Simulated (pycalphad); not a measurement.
Source of the numbers: pycalphad with the COST 507 light-alloy database (1999); pressure 1 atm. The database dates from 1999; later assessments differ in places, in temperatures and in the compounds included. Phase fractions are per mole of atoms.

Q: Compare equilibrium and Scheil-Gulliver solidification of Zr-11.6Al (at.%).

A: Both start at the liquidus, 1973 K. In full equilibrium the last liquid goes at 1816 K (range 157 K), and at 1780 K the alloy holds bcc. With no diffusion in the solid (Scheil-Gulliver, steps of 4 K) the liquid lasts to an invariant point at 1649 K (range 324 K), where the last 0.11 of it freezes; the solid then holds bcc 0.95, AL3ZR5 0.05.

| last step ahead of the change, T (K) | liquid left there | liquid composition there (at.%) | solids forming below it |
|---|---|---|---|
| 1973 | 1.00 | 11.6 Al | bcc |
| 1649 | 0.11 | 29.8 Al | AL3ZR5 + bcc |
Solids once formed stay as they are in this model, so peritectic reactions do not proceed; the changes are located to one step.
